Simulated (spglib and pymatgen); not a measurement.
## PrB4 in P4/mbm

Space group P4/mbm (No. 127); a = b = 7.2733 Å, c = 4.1463 Å, α = β = γ = 90.00°

```tsv
atom	site	symmetry	x	y	z
Pr	4g	m.2m	0.1830	0.3170	0.0000
B	8j	m..	0.1732	0.0388	0.5000
B	4e	4..	0.0000	0.0000	0.2056
B	4h	m.2m	0.4115	0.0885	0.5000
```

**Question.** How many optical modes are there at Γ, of which symmetry, and which show in IR and Raman spectra?

**Answer.** Point group 4/mmm, 20 atoms in the primitive cell, 60 modes. Γ = 5A1g + 5A2g + 4B1g + 4B2g + 6Eg + 2A1u + 4A2u + 3B1u + B2u + 10Eu. Acoustic: A2u + Eu. IR active: 3A2u + 9Eu. Raman active: 5A1g + 4B1g + 4B2g + 6Eg. Silent: 5A2g + 2A1u + 3B1u + B2u. (Labels as in phonopy's character tables, standard setting.)

Coordinates from mp-12569 of the Materials Project (computed, not measured). By spglib and pymatgen, symprec 0.01 Å.
